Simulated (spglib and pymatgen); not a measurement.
An unreduced description of a crystal follows.

```
Pm3Sn
1.0
   -8.05078    -2.00694    -1.84369
   -2.10359     3.04573     5.87025
   -5.78602     2.13574    -3.18151
Pm Sn
6 2
Direct
  0.33464   0.96735   0.68065
  0.33464   0.46735   0.18065
  0.83464   0.71735   0.93065
  0.33464   0.46735   0.68065
  0.33464   0.96735   0.18065
  0.83464   0.21735   0.43065
  0.83464   0.21735   0.93065
  0.83464   0.71735   0.43065
```

**Question.** Find the space group, the conventional cell and the occupied Wyckoff positions.

**Answer.** Cubic, point group m-3m, Pearson symbol cP4, Cu3Au type structure; the primitive cell holds 4 atoms. Sites, in one of the equivalent choices of origin:

Space group Pm-3m (No. 221); a = b = c = 4.9072 Å, α = β = γ = 90.00°

```json
[
 {"atom": "Pm", "site": "3c", "symmetry": "4/mm.m", "x": "0.0000", "y": "0.5000", "z": "0.5000"},
 {"atom": "Sn", "site": "1a", "symmetry": "m-3m", "x": "0.0000", "y": "0.0000", "z": "0.0000"}
]
```

Coordinates from mp-867164 of the Materials Project (computed, not measured). Worked out with spglib and pymatgen to 0.01 Å.
